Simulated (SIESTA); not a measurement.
SIESTA 5.4.2, DFT, PBE, numerical atomic orbitals DZP, PseudoDojo PBE standard norm-conserving (rewritten from UPF to PSML): WC, long cell, atoms displaced (from the phase in space group 187, mp-1894) (C10W10), 20 atoms. Basis and mesh were picked for this test and aren't claimed converged.

```
Quantity                                                  Value
----------------------------  ---------------------------------
cell                          2.92, 2.92, 28.39 Å; 90, 90, 120°
distance to the nearest atom                     2.09 to 2.19 Å
task                                                        scf
k mesh                                                    8×8×1
PAO.BasisSize                                               DZP
PAO.EnergyShift                                         0.01 Ry
MeshCutoff                                               300 Ry
ElectronicTemperature                                     300 K
MaxSCFIterations                                            200
SCF.Mixer.Method                                          Pulay
SCF.DM.Tolerance                                         0.0001
Diag.ParallelOverK                                         true
SolutionMethod                                 diagon (default)
Diag.Algorithm                     Divide-and-Conquer (default)
SCF.H.Tolerance                              0.001 eV (default)
k-points                                                     37
basis orbitals                                              320
electrons                                                   180
real-space mesh                                       30×30×300
```

Settings of this run: SCF.Mixer.Weight = 0.01, SCF.Mixer.History = 6, SCF.Mix = Hamiltonian, SCF.Mix.First = true, SCF.Mixer.Variant = stable; 2 ranks.

| iteration | FreeEng (eV) | dDmax | dHmax (eV) |
|---|---|---|---|
| 1 | -22206.382883 | 1.597937 | 13.742838 |
| 2 | -22210.174593 | 0.007945 | 12.926508 |
| 3 | -22235.360989 | 0.075584 | 12.109315 |
| 4 | -22244.918955 | 0.090294 | 30.067158 |
| 5 | -22258.271963 | 0.213773 | 27.745039 |
| 6 | -22161.555624 | 0.167492 | 86.999877 |
| 7 | -22160.649827 | 0.002433 | 87.487280 |
| 8 | -22262.258684 | 0.179656 | 22.866525 |
| 9 | -22259.423704 | 0.106508 | 27.918747 |
| 10 | -22263.548271 | 0.012273 | 21.774801 |
| 11 | -22269.714730 | 0.033859 | 5.496639 |
| 12 | -22270.005440 | 0.014574 | 1.257161 |
| 13 | -22269.957050 | 0.005282 | 2.357759 |
| 14 | -22269.473343 | 0.024144 | 7.176155 |
| … | … | … | … |
| 28 | -22270.318359 | 0.000125 | 0.054637 |
| 29 | -22270.318854 | 0.001622 | 0.029189 |
| 30 | -22270.318913 | 0.000241 | 0.025218 |
| 31 | -22270.318937 | 0.000136 | 0.023991 |
| 32 | -22270.318968 | 0.000368 | 0.021696 |
| 33 | -22270.318996 | 0.000455 | 0.016762 |
| 34 | -22270.319012 | 0.000302 | 0.011637 |
| 35 | -22270.319024 | 0.000082 | 0.010643 |
| … | … | … | … |
| 48 | -22270.319133 | 0.000019 | 0.002001 |
| 49 | -22270.319133 | 0.000022 | 0.001933 |
| 50 | -22270.319133 | 0.000024 | 0.001813 |
| 51 | -22270.319133 | 0.000039 | 0.001296 |
| 52 | -22270.319133 | 0.000014 | 0.001104 |
| 53 | -22270.319133 | 0.000009 | 0.001032 |
| 54 | -22270.319134 | 0.000016 | 0.001003 |
| 55 | -22270.319134 | 0.000033 | 0.000641 |

It converged after 55 SCF iterations.

### Question
The cycle is slow. Which setting should be changed?

### Answer
One answer among several that fit: SCF.Mixer.Weight = 0.15 (25 SCF iterations) or SCF.Mixer.Weight = 0.05 (28 SCF iterations), all else kept. The other changes of this size gave: SCF.Mixer.Weight = 0.25 (38). The first change moves the result by: energy equal as printed, forces (largest component) 0.17 meV/Å, pressure 0.0019 GPa. Counts are of single runs.
